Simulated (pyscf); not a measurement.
Structures and frequencies: ωB97X-D3(BJ)/def2-SVP in PySCF. MP2 and CC: frozen core, UHF for open shells. ΔMP2 is the change of the MP2 total energy from the triple- to the quadruple-zeta basis.

SMILES: [AlH2][N]=N
```xyz
6

N     -0.3765     0.1943    -1.0335
N      0.4870    -0.1094    -0.2274
Al     1.3189    -0.5906     1.2676
H      0.0687     0.3905    -1.9638
H      1.5633    -2.1381     1.4386
H      1.8563     0.5959     2.1549
```

### Question
How much does it cost (ΔH, 298 K, CCSD(T)/def2-TZVPP + ΔMP2(QZVPP)) to split HN=N–AlH₂ at its Al–N bond into •N=NH + AlH₂•?

### Answer
Al–N to •N=NH + AlH₂•: 53.3 kcal/mol. The radicals are drawn with the spin at the cut bond; how far it spreads was not checked. HN=N–AlH₂ lies 32.6 kcal/mol over its isomer HN=Al–NH₂, and others may lie lower still (electronic energy, ωB97M-D3(BJ)). The CCSD(T) − MP2 part came from the unnamed code, without density fitting, on the same reference. A UHF reference is spin-contaminated (<S²> up to 0.87), which harms MP2 most.
